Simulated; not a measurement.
**A failed many-body run on Si2WN4 (monolayer)**

A first try at the G0W0 gap of Si2WN4 (monolayer), what the program said, and an input that works.

Program: an electronic-structure code. Level of theory: G0W0 on PBE, plane waves, PAW; PAW set soft_1. Results are calculated unless marked as measured.

### 1. The starting structure

The cell holds 7 atoms: 1 W, 4 N and 2 Si. Its edges and angles: a = 2.914 Å, b = 2.914 Å, c = 37.200 Å, α = 90.0°, β = 90.0°, γ = 120.0°. It derives from N4Si2W1. Vacuum lies along c.

Coordinates:

```cif
data_structure
_symmetry_space_group_name_H-M 'P 1'
_symmetry_Int_Tables_number 1
_cell_length_a 2.9140
_cell_length_b 2.9140
_cell_length_c 37.2000
_cell_angle_alpha 90.000
_cell_angle_beta 90.000
_cell_angle_gamma 120.000
_cell_volume 273.55
loop_
_atom_site_label
_atom_site_type_symbol
_atom_site_fract_x
_atom_site_fract_y
_atom_site_fract_z
_atom_site_occupancy
W1 W 0.00000 0.00000 0.50000 1
N2 N 0.33333 0.66667 0.53372 1
N3 N 0.33333 0.66667 0.46628 1
Si4 Si 0.33333 0.66667 0.58070 1
Si5 Si 0.33333 0.66667 0.41930 1
N6 N 0.66667 0.33333 0.59425 1
N7 N 0.66667 0.33333 0.40575 1
```

The structure was relaxed with PBE. The runs that relaxed it are not among those shown. Spin-orbit coupling is left out unless a step names it. The Coulomb interaction is cut off across the vacuum.

### 2. First try

input.yaml reads:

```yaml
crystal:
  lattice:
    - [2.9139583244, 0.0, 0.0]
    - [-1.4569791622, 2.5235619345, 0.0]
    - [0.0, 0.0, 37.2]
  atoms:
    - { symbol: W, position: [0.0, 0.0, 0.5] }
    - { symbol: "N", position: [0.3333333333, 0.6666666667, 0.5337160717] }
    - { symbol: "N", position: [0.3333333333, 0.6666666667, 0.4662839283] }
    - { symbol: Si, position: [0.3333333333, 0.6666666667, 0.5806952339] }
    - { symbol: Si, position: [0.3333333333, 0.6666666667, 0.4193047661] }
    - { symbol: "N", position: [0.6666666667, 0.3333333333, 0.5942480184] }
    - { symbol: "N", position: [0.6666666667, 0.3333333333, 0.4057519816] }
  periodic: [true, true, false]
kpoints:
  mp_grid: { grid: [6, 6, 1] }
hamiltonian:
  xc: pbe
  pseudopotentials: { kind: paw, paw: { folder: soft_1 } }
scf:
  occupations: { method: fixed }
gw:
  n_empty_bands: 288
  ecut_chi: 2
  qp_bands: [v2, c2]
  qp_kpoints: band_edges
  screening: { model: contour_deformation }
```

Started as:

```bash
dft run input.yaml --threads 3 --pin off --max-ram 92160MiB --backend cuda --events-out ev --progress --plain --runs-dir out --devices 1 --max-vram 13GiB
```

Numbers of over 12 decimals in the logs are rounded to 6 here.

What it wrote:

```text
GPUs: using 1 of 1 available (devices: 1).
Engine: dft, x86_64-unknown-linux-gnu
Pseudopotentials: kind: paw
Pseudopotential: W, paw, valence charge 14, recommended cutoff 420 eV (normal), soft_1/W.paw
Pseudopotential: N, paw, valence charge 5, recommended cutoff 420 eV (normal), soft_1/N.paw
Pseudopotential: Si, paw, valence charge 4, recommended cutoff 420 eV (normal), soft_1/Si.paw
Functional definition: PBE
  parameter kappa = 0.804
  parameter beta = 0.066725
  exchange = pbe_x(kappa = kappa, mu = beta*pi^2/3)
  correlation = pbe_c(beta = beta)
device memory: the entry about to start is reckoned to put 2.5 GiB on a device that reports 27.0 GiB free (of which the cap on the GPU budget leaves the run 13.0 GiB)
GPU FFT provider: cuFFT
GPU libraries: cuBLAS 13.8.2, cuFFT 12.4.0, cuSOLVER 12.3.4
Crystal: 7 atoms, lattice volume = 273.552 Å³
Basis set: ecut = 420 eV, 5309 PW (Γ)
Bands: 28, of which v1, the nominal top of the filled ones, is band 21 counted from 1 (20 counted from 0)
Symmetry: 12 space group operations
Space group: P-6m2 (ITA 187), of the structure as read, at distance tolerance 6.5e-5 Å
k-points: 7 of 36 (time reversal used)
Non-local potential: W, projectors of the file, l = 0: 3, l = 1: 2, l = 2: 2, l = 3: 1
Non-local potential: N, projectors of the file, l = 0: 2, l = 1: 2, l = 2: 1
Non-local potential: Si, projectors of the file, l = 0: 2, l = 1: 2, l = 2: 1
PAW form: soft (Blöchl's): semilocal exchange-correlation on the pseudo side does not see the compensation charge
PAW one-centre angular grid: W, 590 points (default); XC on 64 Gauss nodes
PAW one-centre angular grid: N, 110 points (default); XC on 64 Gauss nodes
PAW one-centre angular grid: Si, 110 points (default); XC on 64 Gauss nodes
Initial density: superposition of atomic densities (neutral atoms: chi_scale 0, normalization atom)
Initial wavefunctions: pseudopotential atomic-orbital guess
GPU buffer pool allocated for 100000 grid points (all kernels)
GPU transforms: local potential and band sums: pruned to the plane-wave sphere, on 20×20×250
Functional: x = pbe(κ = 0.804, μ = 0.219515), c = pbe(β = 0.066725)
SCF iter   1: F=—  HF=-13207.501433 eV  |F-HF|=—  |Δ(HF+E_count)|=         —  Δρ=9.32e-2  dr2=2.64e1  ethr=3.10e-3  ⟨swp⟩=7.4  Hψ=1293  notcnv=0  defer=31
preconditioner: auto → Resta (q_TF=auto, 1.996 Å⁻¹)  ε∞=1.9  [insulator: Δε(μ)=2.406 eV  Ē_g=13.637 eV  n_scr=22 (ndim 8)  ℏωp=13.1 eV  f_vac=0.709  ε∞_Penn≈1.9  vacuum switching on, ρ_ref=1.3e-2 e/Å³]
SCF iter   2: F=—  HF=-13201.163283 eV  |F-HF|=—  |Δ(HF+E_count)|=    6.34e0  Δρ=4.44e-2  dr2=6.37e0  ethr=3.10e-3  ⟨swp⟩=6.0  Hψ=862  notcnv=0  defer=35
SCF iter   3: F=—  HF=-13200.153128 eV  |F-HF|=—  |Δ(HF+E_count)|=    1.01e0  Δρ=1.72e-2  dr2=7.39e-1  ethr=3.10e-3  ⟨swp⟩=4.9  Hψ=572  notcnv=0  defer=31
SCF iter   4: F=—  HF=-13200.041211 eV  |F-HF|=—  |Δ(HF+E_count)|=   1.12e-1  Δρ=8.19e-3  dr2=1.00e-1  ethr=1.76e-3  ⟨swp⟩=2.4  Hψ=278  notcnv=0  defer=35
SCF iter   5: F=—  HF=-13200.051609 eV  |F-HF|=—  |Δ(HF+E_count)|=   1.04e-2  Δρ=2.01e-3  dr2=2.08e-2  ethr=2.39e-4  ⟨swp⟩=3.1  Hψ=381  notcnv=0  defer=35
SCF iter   6: F=—  HF=-13200.048499 eV  |F-HF|=—  |Δ(HF+E_count)|=   3.11e-3  Δρ=2.95e-4  dr2=3.69e-4  ethr=4.96e-5  ⟨swp⟩=4.3  Hψ=444  notcnv=0  defer=35
SCF iter   7: F=—  HF=-13200.048449 eV  |F-HF|=—  |Δ(HF+E_count)|=   4.99e-5  Δρ=1.06e-4  dr2=3.45e-5  ethr=8.78e-7  ⟨swp⟩=4.0  Hψ=494  notcnv=0  defer=35
SCF iter   8: F=—  HF=-13200.048460 eV  |F-HF|=—  |Δ(HF+E_count)|=   1.11e-5  Δρ=3.84e-5  dr2=6.61e-6  ethr=8.23e-8  ⟨swp⟩=3.1  Hψ=393  notcnv=0  defer=34
SCF iter   9: F=—  HF=-13200.048461 eV  |F-HF|=—  |Δ(HF+E_count)|=   9.14e-7  Δρ=2.76e-5  dr2=5.31e-6  ethr=1.57e-8  ⟨swp⟩=3.7  Hψ=458  notcnv=0  defer=33
SCF iter  10: F=-13200.048460 eV  HF=-13200.048460 eV  |F-HF|=3.01e-8  |Δ(HF+E_count)|=   9.59e-7  Δρ=3.39e-6  dr2=4.74e-8  ethr=2.38e-10  ⟨swp⟩=22.1  Hψ=1721  notcnv=0
[...]
--- Per-component energies (eV) ---
  E_band       = -858.754890
  E_kinetic    = 1034.309544
  E_local      = -146439.221536  (includes V_loc(G=0)·N_el)
  E_nonlocal   = 155.702165
  E_hartree    = 72635.458761
  E_xc         = -622.254656
  E_vxc        = -633.500130  (∫ρ·V_xc dr)
  E_paw        = -10113.681598  (= ΣΔE_a)
  E_vpaw       = -246.972277  (= ΣTr[D̂ρ^β])
  E_aug_tail   = 0.003757  (compensation charges beyond the density's cutoff)
  E_ewald      = 70149.635103
  E_smearing   = -0.000000  (= −TS)
  E_closure    = -0.000000  (closes the sum)
  Σ components = -13200.048460   (vs F -13200.048460, Δ=0.00e0)
--- Band table (eV; the first three rows and the last of 7) ---
  k-point 0: bands = [... 17 lower, -7.8858, -7.8858, -7.7455, -5.1168, -2.2252, -2.2252, -1.5613 (-1.5613°), -1.5500 (-1.5500°), ... 3 higher]
  k-point 1: bands = [... 17 lower, -8.3647, -8.3479, -7.6164, -5.7503, -2.3828, -2.1916, -1.6522, -0.8532 (-0.8532°), ... 3 higher]
  k-point 2: bands = [... 17 lower, -8.4805, -7.8636, -7.5485, -6.5187, -2.0816, -2.0514, -1.7331, -1.1078, ... 3 higher]
  k-point 6: bands = [... 17 lower, -8.5144, -7.9064, -7.6164, -5.4183, -3.0682, -0.5009, -0.0430, 0.2013, ... 3 higher]
  ° read free of the cell's end (the report's vacuum.weakly_bound_levels)
--- G₀W₀: contour deformation, 6 samples at zero and on the imaginary axis and 2 off it, 36 q-points, 288 empty bands' worth ---
  eigenvalues of the whole cell's RPA ε∞ on this k-mesh (on a slab, of 1 + 4πα/V) = 1.2181, 3.1236, 3.1236; static W/v taken at q = 0 is 0.484020
  gw.qp_kpoints: band_edges: 6 of 7 stored k-points solved, in 1 pass; an edge of the gap read off the rows below is read off those points alone
    valence top: of the k-points left out ik 4 came nearest to being solved in a further pass, in band 21 (counted from 1, as in the quasiparticle table): it holds the edge there only if its correction is more favourable than any solved in that band by at least 1.349 eV; those differ by 0.496 eV
    conduction bottom: of the k-points left out ik 4 came nearest to being solved in a further pass, in band 22 (counted from 1, as in the quasiparticle table): it holds the edge there only if its correction is more favourable than any solved in that band by at least 0.865 eV; those differ by 0.713 eV
  `?` marks the rows in doubt; gw_qp.tsv's column doubts and the gw_qp event give each row's grounds
    ik  band        ε_KS         Σx   Σc(E_QP)       V_xc       Z   E_QP_lin       E_QP  E_QP is
     0    20     -7.7455   -21.1065     2.3002   -17.1818  0.8710    -9.4441    -9.3700  root
     0    21     -5.1168   -20.5334     1.5191   -19.3995  0.8748    -4.7335    -4.7316  root
     0    22     -2.2252   -15.1837    -2.3457   -19.8892  0.8701     0.1912     0.1346  root
     0    23     -2.2252   -15.1837    -2.3457   -19.8892  0.8701     0.1912     0.1346  root
     1    20     -7.6164   -21.5511     2.2894   -17.6850  0.8718    -9.2593    -9.1931  root
     1    21     -5.7503   -20.5437     1.7731   -18.9662  0.8712    -5.5552    -5.5545  root
     1    22     -2.3828   -14.1218    -2.3029   -18.7605  0.8734     0.0105    -0.0470  root
     1    23     -2.1916   -15.4415    -2.3797   -20.2328  0.8711     0.2846     0.2200  root
     2    20     -7.5485   -21.3339     2.3242   -17.3243  0.8720    -9.3199    -9.2340  root
     2    21     -6.5187   -20.0059     1.9681   -17.9917  0.8676    -6.5650    -6.5649  root
     2    22     -2.0816    -9.1417    -2.4835   -14.2915  0.8762     0.7116     0.5847  root ?
     2    23     -2.0514   -12.3557    -2.4933   -17.3625  0.8730     0.5798     0.4621  root ?
     3    20     -7.3136   -21.5190     2.3396   -17.4212  0.8730    -9.1711    -9.0718  root
     3    21     -6.3756   -19.9365     1.9018   -17.9240  0.8706    -6.4866    -6.4864  root
     3    22     -2.9013    -8.1960    -2.3143   -13.1175  0.8791    -0.2471    -0.2943  root
     3    23     -2.4078    -8.0157    -2.4458   -13.1283  0.8774     0.3741     0.2590  root ?
     5    20     -7.5351   -21.5809     2.3631   -17.4466  0.8723    -9.4083    -9.3062  root ?
     5    21     -6.1292   -20.6664     1.8295   -18.8614  0.8709    -6.1047    -6.1047  root
     5    22     -2.1076   -16.6019    -2.3930   -21.3358  0.8713     0.3382     0.2334  root ?
     5    23     -1.3729    -9.4242    -2.6016   -14.7739  0.8717     1.5102     1.3753  root ?
     6    20     -7.6164   -21.1410     2.3259   -17.1057  0.8726    -9.4143    -9.3257  root
     6    21     -5.4183   -20.7444     1.5699   -19.5200  0.8750    -5.0744    -5.0728  root
     6    22     -3.0682   -16.6555    -2.1683   -20.7773  0.8767    -0.9163    -1.1146  root ?
     6    23     -0.5009   -15.2403    -2.7740   -21.0491  0.8662     2.6800     2.5339  root ?
[key lines of the parts left out:]
SCF converged after 10 iterations
Free energy (F): -13200.048460 eV
Fermi energy:    -5.116804 eV
```

Elapsed: 28 s, on 1 × NVIDIA H100 80GB HBM3 (shared by 6 runs) with 3 threads of AMD EPYC 7R13 (Zen 3), shared host; peak memory 1.4 GiB.

The column dr2 measures how far the density is from self-consistency, as an energy; F and HF (Harris–Foulkes) agree once it is small.

**What went wrong?**

The run ended normally, though the input holds a fault or crude settings.

The fault: screening cutoff of a few eV. Such a cutoff keeps only a few plane waves in the dielectric matrix, so local fields and the Coulomb hole are lost.

It printed a gap of 3.62 eV, which is an artefact of the settings.

### 3. A better input

Now the one-shot GW correction: screening in the RPA, then the self-energy of the levels asked for. This step takes PAW set soft_1 files.

Changes to input.yaml since step 2:

```diff
@@ -22,4 +22,4 @@
 gw:
-  n_empty_bands: 288
-  ecut_chi: 2
+  n_empty_bands: 187
+  ecut_chi: 45.0
   qp_bands: [v2, c2]
```

What it wrote:

```text
GPUs: using 1 of 1 available (devices: 1).
[...]
GPU FFT provider: cuFFT
GPU libraries: cuBLAS 13.8.2, cuFFT 12.4.0, cuSOLVER 12.3.4
Crystal: 7 atoms, lattice volume = 273.552 Å³
Basis set: ecut = 420 eV, 5309 PW (Γ)
Bands: 28, of which v1, the nominal top of the filled ones, is band 21 counted from 1 (20 counted from 0)
[... 1 set-up line left out ...]
[...]
k-points: 7 of 36 (time reversal used)
[...]
GPU buffer pool allocated for 100000 grid points (all kernels)
[...]
SCF iter   1: F=—  HF=-13207.501433 eV  |F-HF|=—  |Δ(HF+E_count)|=         —  Δρ=9.32e-2  dr2=2.64e1  ethr=3.10e-3  ⟨swp⟩=7.4  Hψ=1293  notcnv=0  defer=31
[...]
SCF iter  10: F=-13200.048460 eV  HF=-13200.048460 eV  |F-HF|=3.01e-8  |Δ(HF+E_count)|=   9.59e-7  Δρ=3.39e-6  dr2=4.74e-8  ethr=2.38e-10  ⟨swp⟩=22.1  Hψ=1721  notcnv=0
SCF 1 converged in 10 iterations: F = -13200.048460 eV  dr2 = 4.74e-8
[...]
0    20     -7.7455   -21.1065     3.6669   -17.1818  0.7684    -8.0046    -8.0033  root
     0    21     -5.1168   -20.5334     1.3039   -19.3995  0.7783    -4.9472    -4.9468  root
     0    22     -2.2252   -15.1837    -3.4562   -19.8892  0.7718    -0.9392    -0.9758  root
     0    23     -2.2252   -15.1837    -3.4562   -19.8892  0.7718    -0.9392    -0.9758  root
     1    20     -7.6164   -21.5511     3.7049   -17.6850  0.7668    -7.7781    -7.7777  root
     1    21     -5.7503   -20.5437     1.6701   -18.9662  0.7731    -5.6577    -5.6576  root
     1    22     -2.3828   -14.1218    -3.4932   -18.7605  0.7813    -1.2087    -1.2373  root
     1    23     -2.1916   -15.4415    -3.5657   -20.2328  0.7722    -0.9308    -0.9660  root
[...]
6    20     -7.6164   -21.1410     3.6045   -17.1057  0.7653    -8.0512    -8.0472  root
     6    21     -5.4183   -20.7444     1.4365   -19.5200  0.7779    -5.2068    -5.2062  root
     6    22     -3.0682   -16.6555    -3.0424   -20.7773  0.7780    -1.9664    -1.9888  root
     6    23     -0.5009   -15.2403    -4.6362   -21.0491  0.7550     0.7179     0.6717  root
[key lines of the parts left out:]
SCF converged after 10 iterations
Free energy (F): -13200.048460 eV
Fermi energy:    -5.116804 eV
```

Run time: 12 s. Hardware: 1 × NVIDIA H100 80GB HBM3 (shared by 6 runs) with 3 threads; peak memory 1.3 GiB; 14 s of CPU time.

This step gave:

* bands summed: 208
* plane waves in the screening matrix: 215
* q-points in the mesh: 36
* G0W0 gap on the mesh: 2.958 eV
* k of the valence top: 0, 0, 0
* k of the conduction bottom: 0.3333, 0.3333, 0
* starting gap on the mesh: 2.049 eV
* Z at the valence top: 0.7783
* Z at the conduction bottom: 0.7780
* least direct G0W0 gap on the computed points: 3.217 eV

The gap on the mesh goes from 2.05 eV to 2.96 eV, a correction of +0.91 eV. Between the two edge states, bare exchange in place of the xc potential would open the gap by 5.26 eV, and correlation takes back 4.35 eV.

### 4. Results

```
first try  : converged after 28 s
better run : G0W0 gap on the mesh 2.96 eV (6×6×1 mesh, 187 empty bands, screening to 45 eV, PAW set soft_1 files)
```

What this shows: The second run differs in: empty bands and screening cutoff (eV). Bands and cutoff are finite, so the gap is not at the basis limit. The miss can reach some tenths of an eV and take either sign; the mesh is an error of its own. The mesh in the plane is coarse for a sheet; gap and any exciton binding can still move on denser ones. The many-body steps are scalar-relativistic: spin-orbit coupling is not in them.

[Paths, hosts, dates, memory and timing lines, banners, echoed tables and standing remarks are left out of the program output.]

[Logs are printed without paths, hosts, clocks, repeated set-up lines and the standing remarks that a program may print on its own settings, such as how far it seeks lower states.]

[Runs of the session that timed out or met a known fault of the program may be left out.]

[Cells called generated may have been cut or substituted from an entry of the Crystallography Open Database or the Materials Project.]

[Hosts, paths, dates, database ids (printed as entryN), source tags and the programs' standing remarks are cut or masked in the printed files.]
